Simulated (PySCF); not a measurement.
Gas-phase reaction: In(CH3)2NH2 + N2 → InCH3 + 2 NH2 + HNC

Computed with PySCF and rigid-rotor harmonic-oscillator thermochemistry at 1 bar. † marks an energy on the PBE0/def2-TZVP geometry and frequencies; other levels use their own. MP2 and CCSD(T) freeze the core. Open shells (unrestricted): NH2 (multiplicity 2); the rest are closed-shell singlets. B3LYP is the form with VWN-RPA correlation. In: scalar-relativistic def2 core potential, no spin-orbit coupling. Methyl groups turn as free rotors in In(CH3)2NH2. In(CH3)2NH2, InCH3: computed as isolated molecules; such fragments, hydroxides, amides, oligomers or adducts are transient or little studied in the gas. MP2 isn't extrapolated to the basis-set limit; its ΔH°(298 K) is 706.7 kJ in def2-SVP and 711.4 kJ in def2-TZVPP. CCSD(T) isn't extrapolated to the basis-set limit. The harmonic model lacks anharmonicity and excited electronic states, which grow with temperature; levels with a mode under 35 cm⁻¹ are left out. Soft modes under 120 cm⁻¹ make the harmonic entropy rough for In(CH3)2NH2.

| level | ΔE electronic, kJ | ΔH°(298 K), kJ | ΔS°(298 K), J/K | ΔG°(1200 K), kJ |
|---|---|---|---|---|
| B3LYP/def2-TZVP† | 628 | 602 | 284 | 262 |
| BLYP/def2-TZVP† | 617 | 592 | 284 | 252 |
| CCSD(T)/def2-SVP† | 670 | 644 | 284 | 304 |
| M06-2X/def2-TZVP† | 697 | 671 | 284 | 331 |
| MP2/def2-SVP† | 733 | 707 | 284 | 367 |
| MP2/def2-TZVPP† | 737 | 711 | 284 | 371 |
| PBE/def2-SVP | 685 | 660 | 277 | 330 |
| PBE/def2-TZVP† | 676 | 650 | 284 | 310 |
| PBE0/def2-QZVP† | 662 | 636 | 284 | 296 |
| PBE0/def2-SVP† | 670 | 644 | 284 | 304 |
| LDA/def2-TZVP† | 795 | 769 | 284 | 429 |
ΔH° is lowest at BLYP/def2-TZVP† and highest at LDA/def2-TZVP†. No reference value is set beside these.
